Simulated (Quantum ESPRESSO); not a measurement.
Field gradients of RbSO2F from the PAW reconstruction of the field gradient on a scalar-relativistic PBE ground state (a modified build of Quantum ESPRESSO, JTH datasets). The input of pw.x:

```
&CONTROL
  calculation = 'scf'
  prefix = 'x'
  pseudo_dir = './pseudo'
  outdir = './out'
  tprnfor = .true.
/
&SYSTEM
  ibrav = 0
  nat = 10
  ntyp = 4
  ecutwfc = 45
  ecutrho = 180
  occupations = 'fixed'
  nbnd = 38
/
&ELECTRONS
  conv_thr = 1e-11
/
ATOMIC_SPECIES
Rb 85.468 Rb.GGA_PBE-JTH.UPF
S 32.060 S.GGA_PBE-JTH.UPF
O 15.999 O.GGA_PBE-JTH.UPF
F 18.998 F.GGA_PBE-JTH.UPF
CELL_PARAMETERS angstrom
    4.885630000000     0.000000000000     0.000000000000
    0.000000000000     6.030030000000     0.000000000000
   -2.261244000000     0.000000000000     7.046330000000
ATOMIC_POSITIONS crystal
Rb     0.843160000000     0.750000000000     0.715230000000
Rb     0.156840000000     0.250000000000     0.284770000000
S      0.601000000000     0.750000000000     0.183900000000
S      0.399000000000     0.250000000000     0.816100000000
O      0.665220000000     0.547000000000     0.301740000000
O      0.334780000000     0.453000000000     0.698260000000
O      0.334780000000     0.047000000000     0.698260000000
O      0.665220000000     0.953000000000     0.301740000000
F      0.791990000000     0.250000000000     0.876700000000
F      0.208010000000     0.750000000000     0.123300000000
K_POINTS automatic
5 4 3 0 0 0
```
Geometry: a computed entry of the Materials Project; it was not checked against measured cells. It is RbSO2F in P2₁/m; whether this form has been observed was not checked. Stability against distortions was not tested. Forces on the atoms reach 0.16 eV/Å at this level.

Vzz is the sum of three terms, each taken along its main axis: the smooth valence density, the ions (nucleus and frozen core) with the augmentation charges of all other spheres, and the all-electron minus smooth density in the atom's own sphere. The split hangs on the datasets.  Cores are frozen. Against all-electron runs on small test molecules, this scheme's |Vzz| missed by −3 % on S, −2 to +6 % on O, −6 to +4 % (−29 % in KF) on F. Rb had no test against all-electron runs.

| site | smooth valence density | ions and other spheres | own sphere | Vzz (a.u.) |
|---|---|---|---|---|
| Rb (atoms 1, 2) | -0.004 | -0.001 | ? | ? |
| S (atoms 3, 4) | -0.016 | -0.198 | ? | ? |
| O (atoms 5, 6, 7, 8) | -0.361 | 0.627 | ? | ? |
| F (atoms 9, 10) | -0.071 | 0.367 | ? | ? |

**Question.** Complete the blanks.

**Answer.** 
- Rb (atoms 1, 2), own sphere: -0.143
- Rb (atoms 1, 2), Vzz (a.u.): -0.148
- S (atoms 3, 4), own sphere: -1.859
- S (atoms 3, 4), Vzz (a.u.): -2.073
- O (atoms 5, 6, 7, 8), own sphere: 0.691
- O (atoms 5, 6, 7, 8), Vzz (a.u.): 0.957
- F (atoms 9, 10), own sphere: 1.371
- F (atoms 9, 10), Vzz (a.u.): 1.667
